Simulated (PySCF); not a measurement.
Gas-phase reaction: 2 S + 2 H ⇌ H2S2

Method: PySCF energies (xtb for GFN2) plus ideal-gas RRHO corrections (1 bar). † marks an energy on the PBE0/def2-TZVP geometry and frequencies; other levels use their own. CCSD(T) freezes the core. 6-31G* has spherical d functions here. Open shells (unrestricted): S (multiplicity 3, electronic degeneracy 9), H (multiplicity 2); the rest are closed-shell singlets. GFN2 has no spin-polarisation term. Spin-orbit splitting is ignored; it lowers the true energy and changes the entropy of S. B3LYP is the form with VWN-RPA correlation. No R ln 2 is added for the mirror-image form of H2S2. CCSD(T) isn't extrapolated to the basis-set limit; its ΔH°(298 K) is -850.1 kJ in def2-SVP and -934.6 kJ in def2-TZVPP. The harmonic model lacks anharmonicity and excited electronic states, which grow with temperature; levels with a mode under 35 cm⁻¹ are left out. Internal rotation in H2S2 is treated as a harmonic vibration of one conformer, which makes the entropy rough.

ΔH° and ΔS° at 298 K: B3LYP/6-31G* -915 kJ, -318 J/K; B3LYP/def2-TZVP† -957 kJ, -319 J/K; BLYP/def2-TZVP† -956 kJ, -319 J/K; CCSD(T)/def2-SVP† -850 kJ, -319 J/K; GFN2-xTB -1107 kJ, -316 J/K.

Q: With the heat capacities included, give log10 K (1 bar) at 500, 1400, 1800, 2000, 2500 K from B3LYP/6-31G*, B3LYP/def2-TZVP†, BLYP/def2-TZVP†, CCSD(T)/def2-SVP†, GFN2-xTB.

A: 
```json
[
 {"T (K)": "500", "B3LYP/6-31G*": "78.8", "B3LYP/def2-TZVP†": "83.2", "BLYP/def2-TZVP†": "83.0", "CCSD(T)/def2-SVP†": "72.0", "GFN2-xTB": "99.0"},
 {"T (K)": "1400", "B3LYP/6-31G*": "16.6", "B3LYP/def2-TZVP†": "18.1", "BLYP/def2-TZVP†": "18.0", "CCSD(T)/def2-SVP†": "14.1", "GFN2-xTB": "23.9"},
 {"T (K)": "1800", "B3LYP/6-31G*": "8.8", "B3LYP/def2-TZVP†": "10.0", "BLYP/def2-TZVP†": "9.9", "CCSD(T)/def2-SVP†": "6.8", "GFN2-xTB": "14.6"},
 {"T (K)": "2000", "B3LYP/6-31G*": "6.1", "B3LYP/def2-TZVP†": "7.1", "BLYP/def2-TZVP†": "7.1", "CCSD(T)/def2-SVP†": "4.3", "GFN2-xTB": "11.3"},
 {"T (K)": "2500", "B3LYP/6-31G*": "1.2", "B3LYP/def2-TZVP†": "2.0", "BLYP/def2-TZVP†": "2.0", "CCSD(T)/def2-SVP†": "-0.3", "GFN2-xTB": "5.4"}
]
```
